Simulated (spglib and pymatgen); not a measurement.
Ba4Tl13Hg3: one structure

This cell was written in a non-standard basis with a shifted origin.

```xyz
20
Lattice="0.0000 5.2166 0.0000 2.6002 -2.6083 19.4130 3.6807 0.0000 -19.4130" Properties=species:S:1:pos:R:3 pbc="T T T"
Ba     2.8459     0.5573    16.3730
Ba     4.6380    -2.0510     6.7286
Ba     2.2714     3.1656    10.6772
Ba     4.1116     0.5573     0.9978
Hg     3.9044     3.1656    -1.5860
Hg     2.1178     0.5573     8.1418
Hg     2.1869     3.1656   -10.1511
Tl     3.7517     0.5573   -16.6952
Tl     3.2791     3.1656   -15.0373
Tl     1.9834     3.1656    -7.0372
Tl     4.7410     0.5573    -6.3830
Tl     4.5965     3.1656   -12.1933
Tl     3.3859     0.5573    -9.2270
Tl     2.8084     0.5573    -2.5703
Tl     0.3332     0.5573    -0.4407
Tl     4.2601     3.1656    -4.7077
Tl     1.6207     3.1656     0.5203
Tl     1.4268     0.5573    -5.3871
Tl     2.9357     3.1656     3.3837
Tl     2.3259     0.5573     5.0299
```

Problem. Find the space group, the conventional cell and the occupied Wyckoff positions.

Solution. Monoclinic, point group m, Pearson symbol mS40; the primitive cell holds 20 atoms. Sites, in one of the equivalent choices of origin:

Space group Cm (No. 8); a = 12.5618 Å, b = 5.2166 Å, c = 19.7589 Å, α = γ = 90.00°, β = 100.74°

```tsv
atom	site	symmetry	x	y	z
Ba	2a	m	0.3147	0.0000	0.1467
Ba	2a	m	0.3151	0.5000	0.6481
Ba	2a	m	0.1834	0.0000	0.3547
Ba	2a	m	0.1863	0.5000	0.8515
Tl	2a	m	0.4723	0.0000	0.3305
Tl	2a	m	0.4752	0.5000	0.8262
Tl	2a	m	0.0202	0.0000	0.1713
Tl	2a	m	0.0268	0.5000	0.6734
Tl	2a	m	0.3890	0.5000	0.4406
Tl	2a	m	0.3960	0.0000	0.9390
Tl	2a	m	0.1104	0.5000	0.0581
Tl	2a	m	0.1054	0.0000	0.5606
Tl	2a	m	0.1248	0.5000	0.4756
Tl	2a	m	0.1230	0.0000	0.9727
Tl	2a	m	0.3723	0.5000	0.0238
Tl	2a	m	0.3760	0.0000	0.5269
Tl	2a	m	0.1372	0.5000	0.2208
Hg	2a	m	0.1362	0.0000	0.7210
Hg	2a	m	0.3702	0.5000	0.2798
Hg	2a	m	0.3656	0.0000	0.7787
```

Structure: Materials Project mp-1228188, relaxed with DFT. By spglib and pymatgen, symprec 0.01 Å.
